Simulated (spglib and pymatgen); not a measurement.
```cif
data_Ho4O16P2V2
_chemical_formula_sum 'Ho4 V2 P2 O16'
_space_group_name_H-M_alt 'I-4m2'
_space_group_IT_number 119
_space_group_name_Hall 'I -4 -2'
_cell_length_a 7.08304
_cell_length_b 7.08304
_cell_length_c 6.17763
_cell_angle_alpha 90.000
_cell_angle_beta 90.000
_cell_angle_gamma 90.000
loop_
_atom_site_label
_atom_site_type_symbol
_atom_site_symmetry_multiplicity
_atom_site_Wyckoff_symbol
_atom_site_fract_x
_atom_site_fract_y
_atom_site_fract_z
_atom_site_occupancy
Ho1 Ho 2 a 0.00000 0.00000 0.00000 1
Ho2 Ho 2 d 0.50000 0.00000 0.25000 1
V1 V 2 b 0.00000 0.00000 0.50000 1
P1 P 2 c 0.00000 0.50000 0.25000 1
O1 O 8 i 0.00000 0.32769 0.09200 1
O2 O 8 i 0.18602 0.00000 0.31798 1
```

Problem. Which lines does a powder of this crystal give with Cu Kα radiation (λ = 1.54184 Å)?

Solution. Simulated powder pattern, Cu Kα, λ = 1.54184 Å (kinematic, ideal powder, no thermal factors, no anomalous dispersion; the 30 strongest lines at most, above 1 %, up to 2θ = 90°):

```json
[
 {"2θ (°)": "19.06", "I/Imax (%)": "51", "hkl": "(101)"},
 {"2θ (°)": "25.15", "I/Imax (%)": "100", "hkl": "(200)"},
 {"2θ (°)": "31.75", "I/Imax (%)": "21", "hkl": "(211)"},
 {"2θ (°)": "34.10", "I/Imax (%)": "69", "hkl": "(112)"},
 {"2θ (°)": "35.86", "I/Imax (%)": "22", "hkl": "(220)"},
 {"2θ (°)": "38.68", "I/Imax (%)": "2.7", "hkl": "(202)"},
 {"2θ (°)": "40.92", "I/Imax (%)": "19", "hkl": "(301)"},
 {"2θ (°)": "45.89", "I/Imax (%)": "12", "hkl": "(103)"},
 {"2θ (°)": "48.64", "I/Imax (%)": "18", "hkl": "(321)"},
 {"2θ (°)": "50.32", "I/Imax (%)": "58", "hkl": "(312)"},
 {"2θ (°)": "51.62", "I/Imax (%)": "15", "hkl": "(400)"},
 {"2θ (°)": "53.04", "I/Imax (%)": "7.9", "hkl": "(213)"},
 {"2θ (°)": "55.52", "I/Imax (%)": "5.8", "hkl": "(411)"},
 {"2θ (°)": "58.25", "I/Imax (%)": "14", "hkl": "(420)"},
 {"2θ (°)": "59.57", "I/Imax (%)": "3.4", "hkl": "(303)"},
 {"2θ (°)": "59.89", "I/Imax (%)": "3.1", "hkl": "(004)"},
 {"2θ (°)": "63.32", "I/Imax (%)": "17", "hkl": "(332)"},
 {"2θ (°)": "65.99", "I/Imax (%)": "11", "hkl": "(204)"},
 {"2θ (°)": "67.88", "I/Imax (%)": "8.3", "hkl": "(431)+(501)"},
 {"2θ (°)": "71.52", "I/Imax (%)": "4.0", "hkl": "(413)"},
 {"2θ (°)": "71.81", "I/Imax (%)": "10", "hkl": "(224)"},
 {"2θ (°)": "74.96", "I/Imax (%)": "14", "hkl": "(512)"},
 {"2θ (°)": "76.00", "I/Imax (%)": "3.5", "hkl": "(440)"},
 {"2θ (°)": "81.54", "I/Imax (%)": "4.7", "hkl": "(600)"},
 {"2θ (°)": "82.68", "I/Imax (%)": "3.9", "hkl": "(503)+(433)"},
 {"2θ (°)": "82.96", "I/Imax (%)": "5.9", "hkl": "(404)"},
 {"2θ (°)": "84.09", "I/Imax (%)": "3.3", "hkl": "(215)"},
 {"2θ (°)": "85.99", "I/Imax (%)": "12", "hkl": "(532)"},
 {"2θ (°)": "87.00", "I/Imax (%)": "5.9", "hkl": "(620)"},
 {"2θ (°)": "88.41", "I/Imax (%)": "12", "hkl": "(424)"}
]
```

Structure: Materials Project mp-1223991, relaxed with DFT. Analysis: spglib and pymatgen, 0.01 Å.
